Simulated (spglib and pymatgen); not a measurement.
K$_{2}$LiCuF$_{6}$ in Fm-3m

```cif
data_Cu4F24K8Li4
_chemical_formula_sum 'K8 Li4 Cu4 F24'
_space_group_name_H-M_alt 'Fm-3m'
_space_group_IT_number 225
_space_group_name_Hall '-F 4 2 3'
_cell_length_a 8.09969
_cell_length_b 8.09969
_cell_length_c 8.09969
_cell_angle_alpha 90.000
_cell_angle_beta 90.000
_cell_angle_gamma 90.000
loop_
_atom_site_label
_atom_site_type_symbol
_atom_site_symmetry_multiplicity
_atom_site_Wyckoff_symbol
_atom_site_fract_x
_atom_site_fract_y
_atom_site_fract_z
_atom_site_occupancy
K1 K 8 c 0.25000 0.25000 0.25000 1
Li1 Li 4 b 0.50000 0.50000 0.50000 1
Cu1 Cu 4 a 0.00000 0.00000 0.00000 1
F1 F 24 e 0.00000 0.00000 0.23951 1
```

Question: How many optical modes are there at Γ, of which symmetry, and which show in IR and Raman spectra?

Answer: Point group m-3m, 10 atoms in the primitive cell, 30 modes. Γ = A1g + Eg + T1g + 2T2g + 5T1u + T2u. Acoustic: T1u. IR active: 4T1u. Raman active: A1g + Eg + 2T2g. Silent: T1g + T2u. (Labels as in phonopy's character tables, standard setting.)

Structure: Materials Project mp-1207213, relaxed with DFT. By spglib and pymatgen, symprec 0.01 Å.
